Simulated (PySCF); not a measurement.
Gas-phase reaction: 2 GaH3 + N2 + 6 H ⇌ 2 GaH3.NH3

Method: PySCF energies plus ideal-gas RRHO corrections (1 bar). † marks an energy on the PBE0/def2-TZVP geometry and frequencies; other levels use their own. CCSD(T) freezes the core. 6-31G* has spherical d functions here. Open shells (unrestricted): H (multiplicity 2); the rest are closed-shell singlets. Ga: all electrons, no relativistic terms. Adducts (GaH3.NH3) have no counterpoise correction, and HF, PBE, BLYP, B3LYP and PBE0 lack dispersion. GaH3, GaH3.NH3: computed as isolated molecules; such fragments, hydroxides, amides, oligomers or adducts are transient or little studied in the gas. CCSD(T) isn't extrapolated to the basis-set limit.

| level | ΔH°(298 K), kJ |
|---|---|
| BLYP/def2-TZVP† | -1496 |
| CCSD(T)/def2-SVP† | ? |
| CCSD(T)/def2-TZVPP† | -1559 |
| HF/6-31G* | -1155 |
| HF/def2-TZVP† | ? |
| M06-2X/def2-TZVP† | -1560 |
| PBE/def2-TZVP† | ? |
| PBE0/def2-QZVP† | ? |
| PBE0/def2-SVP† | -1561 |
| r2SCAN/def2-TZVP† | -1575 |
| ωB97M-V/def2-TZVP† | -1563 |

Question: Complete the blanks.

Answer: 
- CCSD(T)/def2-SVP†, ΔH°(298 K), kJ: -1490
- HF/def2-TZVP†, ΔH°(298 K), kJ: -1180
- PBE/def2-TZVP†, ΔH°(298 K), kJ: -1519
- PBE0/def2-QZVP†, ΔH°(298 K), kJ: -1556
